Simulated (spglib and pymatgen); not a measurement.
A powder of Nb3(Ni10B3)2 is cubic.

Simulated powder pattern, Cu Kα, λ = 1.54184 Å (kinematic, ideal powder, no thermal factors, no anomalous dispersion; the 18 strongest lines at most, above 1 %, up to 2θ = 90°):

```tsv
2θ (°)	I/Imax (%)
23.94	1.9
28.15	3.4
38.28	28
42.10	39
44.79	100
49.01	26
51.41	20
52.20	7.8
55.25	4.2
57.47	2.2
58.20	8.0
71.83	4.1
74.40	7.5
76.95	27
78.84	13
81.96	2.4
83.82	4.4
88.76	3.9
```

Question: What lattice and cell parameters give these lines?

Answer: With 1/d² = (h² + k² + l²)/a², the values of sin²θ stand in the ratios 8 : 11 : 20 : 24 : 27 : 32 : 35 : 36 : 40 : 43 : 44 : 64 : 68 : 72 : 75 : 80 : 83 : 91. Centring F, a = b = c = 10.514 Å, α = β = γ = 90.00°. Lines: 23.94° (220), 28.15° (311), 38.28° (420), 42.10° (422), 44.79° (333)+(511), 49.01° (440), 51.41° (531), 52.20° (600)+(442), 55.25° (620), 57.47° (533), 58.20° (622), 71.83° (800), 74.40° (644)+(820), 76.95° (660)+(822), 78.84° (751)+(555), 81.96° (840), 83.82° (911)+(753), 88.76° (931). The structure behind the pattern has space group Fm-3m (No. 225); the lines alone need not fix it.

Structure: Materials Project mp-1210153, relaxed with DFT. (spglib and pymatgen; tolerance 0.01 Å.)
